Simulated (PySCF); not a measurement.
Gas-phase reaction: SiO(OH)₂ + H₃SiOH = 2 SiO₂ + 6 H

Method: PySCF energies (xtb for GFN2) plus ideal-gas RRHO corrections (1 bar). † marks an energy on the PBE0/def2-TZVP geometry and frequencies; other levels use their own. MP2 freezes the core. 6-31G* has spherical d functions here. Open shells (unrestricted): H (multiplicity 2); the rest are closed-shell singlets. GFN2 has no spin-polarisation term. B3LYP is the form with VWN-RPA correlation. SiO(OH)₂, H₃SiOH: computed as isolated molecules; such fragments, hydroxides, amides, oligomers or adducts are transient or little studied in the gas. MP2 isn't extrapolated to the basis-set limit; its ΔH°(298 K) is 1676.1 kJ in def2-SVP and 1736.8 kJ in def2-TZVPP. The harmonic model lacks anharmonicity and excited electronic states, which grow with temperature; levels with a mode under 35 cm⁻¹ are left out. Internal rotation in SiO(OH)₂, H₃SiOH is treated as a harmonic vibration of one conformer, which makes the entropy rough.

```json
[
 {"level": "B3LYP/6-31G*", "ΔE electronic, kJ": "1925", "ΔH°(298 K), kJ": "1806", "ΔS°(298 K), J/K": "604", "ΔG°(1800 K), kJ": "631"},
 {"level": "B3LYP/def2-TZVP†", "ΔE electronic, kJ": "1940", "ΔH°(298 K), kJ": "1821", "ΔS°(298 K), J/K": "601", "ΔG°(1800 K), kJ": "653"},
 {"level": "BLYP/def2-TZVP†", "ΔE electronic, kJ": "1842", "ΔH°(298 K), kJ": "1722", "ΔS°(298 K), J/K": "601", "ΔG°(1800 K), kJ": "555"},
 {"level": "GFN2-xTB", "ΔE electronic, kJ": "1781", "ΔH°(298 K), kJ": "1673", "ΔS°(298 K), J/K": "595", "ΔG°(1800 K), kJ": "529"},
 {"level": "HF/def2-TZVP†", "ΔE electronic, kJ": "1759", "ΔH°(298 K), kJ": "1640", "ΔS°(298 K), J/K": "601", "ΔG°(1800 K), kJ": "472"},
 {"level": "M06-2X/def2-TZVP†", "ΔE electronic, kJ": "1978", "ΔH°(298 K), kJ": "1859", "ΔS°(298 K), J/K": "601", "ΔG°(1800 K), kJ": "691"},
 {"level": "MP2/def2-SVP†", "ΔE electronic, kJ": "1796", "ΔH°(298 K), kJ": "1676", "ΔS°(298 K), J/K": "601", "ΔG°(1800 K), kJ": "508"},
 {"level": "PBE0/def2-QZVP†", "ΔE electronic, kJ": "1943", "ΔH°(298 K), kJ": "1824", "ΔS°(298 K), J/K": "601", "ΔG°(1800 K), kJ": "656"},
 {"level": "PBE0/def2-SVP†", "ΔE electronic, kJ": "1940", "ΔH°(298 K), kJ": "1821", "ΔS°(298 K), J/K": "601", "ΔG°(1800 K), kJ": "653"},
 {"level": "r2SCAN/def2-TZVP†", "ΔE electronic, kJ": "1925", "ΔH°(298 K), kJ": "1805", "ΔS°(298 K), J/K": "601", "ΔG°(1800 K), kJ": "637"},
 {"level": "ωB97M-V/def2-TZVP†", "ΔE electronic, kJ": "1962", "ΔH°(298 K), kJ": "1843", "ΔS°(298 K), J/K": "601", "ΔG°(1800 K), kJ": "675"}
]
```
ΔH° is lowest at HF/def2-TZVP† and highest at M06-2X/def2-TZVP†. No reference value is set beside these.
